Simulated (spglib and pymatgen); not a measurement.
Space group R-3m, hexagonal axes (No. 166); a = 4.4103 Å, b = 4.4103 Å, c = 22.9101 Å, α = 90.00°, β = 90.00°, γ = 120.00°

```tsv
atom	site	symmetry	x	y	z
Eu	6c	3m	0.0000	0.0000	0.2327
P	3b	-3m	0.0000	0.0000	0.5000
I	3a	-3m	0.0000	0.0000	0.0000
```

The cell is strained by +2 % along [010]; perpendicular directions and fractional coordinates are kept.

Q: Which space group has the crystal after this change?

A: Monoclinic, point group 2/m (order 4, from 12), Pearson symbol mS8. Sites in one of the equivalent settings:

Space group C2/m (No. 12); a = 7.639 Å, b = 4.498 Å, c = 8.050 Å, α = 90.00°, β = 108.44°, γ = 90.00°

| atom | site | symmetry | x | y | z |
|---|---|---|---|---|---|
| Eu | 4i | m | 0.2327 | 0.0000 | 0.6981 |
| P | 2d | 2/m | 0.0000 | 0.5000 | 0.5000 |
| I | 2a | 2/m | 0.0000 | 0.0000 | 0.0000 |

Structure: Materials Project mp-569689, relaxed with DFT. (spglib and pymatgen; tolerance 0.01 Å.)
